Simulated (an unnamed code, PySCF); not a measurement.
BHN, charge +1, multiplicity 1. Atoms are numbered in the order given.

```xyz
3

B      0.0000     0.0000     0.8155
N      0.0000     0.0000    -0.3834
H      0.0000     0.0000    -1.3933
```
Charge +1, spin multiplicity 1.

Geometry: ωB97X-D3(BJ)/def2-TZVPD. The spin state was assumed, not searched. The isomer is the one that the SMILES or the coordinates give; other isomers of the formula were not compared.

Vertical ionisation energy (IE) and electron affinity (EA) in eV. Rows of orbital energies are one-electron estimates. Where ΔSCF, EOM or ADC give a negative EA the extra electron is unbound and the value depends on the basis.

```json
[
 {"level": "−ε(HOMO), −ε(LUMO), ωB97X/def2-TZVPD (PySCF)", "IE": "19.75", "EA": "11.35"},
 {"level": "−ε(HOMO), −ε(LUMO), HF/def2-TZVPD (PySCF)", "IE": "20.41", "EA": "10.50"},
 {"level": "−ε(HOMO), −ε(LUMO), PBE/def2-TZVPD (PySCF)", "IE": "15.92", "EA": "15.53"},
 {"level": "EOM-CCSD/aug-cc-pVDZ (PySCF)", "IE": "20.51", "EA": "11.75"},
 {"level": "ADC(2)/aug-cc-pVDZ (PySCF)", "IE": "19.92", "EA": "12.22"},
 {"level": "ΔSCF, PBE0/def2-TZVPD (unnamed code), final states of multiplicity 2 and 2", "IE": "20.48", "EA": "11.89"},
 {"level": "ΔSCF, PBE/def2-TZVPD (unnamed code), final states of multiplicity 2 and 2", "IE": "20.69", "EA": "11.75"}
]
```

What vertical singlet–triplet gap does ΔSCF give with PBE0/def2-TZVPD (unnamed code) and with PBE/def2-TZVPD (unnamed code)? (Estimate from the structure and the level; the computed values follow.)

-0.21 and 0.11 eV (triplet above singlet where positive).

Computed lowest 1s main lines (those of the lightest heavy element) from CVS-ADC(2)-x/aug-cc-pVDZ (PySCF, non-relativistic), with pole strengths:
211.9 eV (1.54).

Beyond the first one, list the lowest photoelectron lines from ADC(2)/aug-cc-pVDZ (PySCF) with their pole strengths (two spins summed). (The exact figures need the calculation; the answer reports its results.)

25.82 eV (1.72).
